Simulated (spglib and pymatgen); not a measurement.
```
CELL_PARAMETERS angstrom
     -3.12899     3.12899     6.22288
      3.12899    -3.12899     6.22288
      3.12899     3.12899    -6.22288
ATOMIC_POSITIONS crystal
  Tc 0.50000 0.50000 0.00000
  Tc 0.25000 0.75000 0.50000
  H  0.07308 0.18100 0.15544
  H  0.93100 0.27556 0.60792
  H  0.02556 0.91764 0.84456
  H  0.66764 0.32308 0.39208
  H  0.67692 0.06900 0.34456
  H  0.81900 0.97444 0.89208
  H  0.72444 0.33236 0.65544
  H  0.08236 0.92692 0.10792
  N  0.75000 0.25000 0.50000
  N  0.00000 0.00000 0.00000
  O  0.26951 0.46483 0.39536
  O  0.21483 0.31947 0.69532
  O  0.06947 0.87415 0.60464
  O  0.62415 0.51951 0.30468
  O  0.48049 0.78517 0.10464
  O  0.53517 0.93053 0.80468
  O  0.68053 0.37585 0.89536
  O  0.12585 0.73049 0.19532
```

Write the same structure as an XYZ file.


```xyz
20
Lattice="-3.1290 3.1290 6.2229 3.1290 -3.1290 6.2229 3.1290 3.1290 -6.2229" Properties=species:S:1:pos:R:3 pbc="T T T"
Tc     0.0000     0.0000     6.2229
Tc     3.1290     0.0000     3.1114
H      0.8241     0.1487     0.6138
H     -0.1487     3.9530     3.7253
H      5.4339    -0.1487     0.6138
H      0.1487     2.3049     3.7253
H     -0.8241     2.9803     2.4976
H      3.2777     2.3049     5.6091
H      0.8241     3.2777     2.4976
H      2.9803    -2.3049     5.6091
N      0.0000     3.1290     3.1114
N      0.0000     0.0000     0.0000
O      1.8482     0.6259     2.1094
O      2.5031     1.8482    -1.0020
O      4.4097    -0.6259     2.1094
O      0.6259     1.2808     5.2209
O      1.2808    -0.6259     7.2249
O      3.7549     1.2808     4.1134
O      1.8482     3.7549     1.0020
O      2.5031    -1.2808     4.1134
```

The structure is the DFT-relaxed one (GGA, GGA+U or r2SCAN) of Materials Project entry mp-23925. By spglib and pymatgen, symprec 0.01 Å.
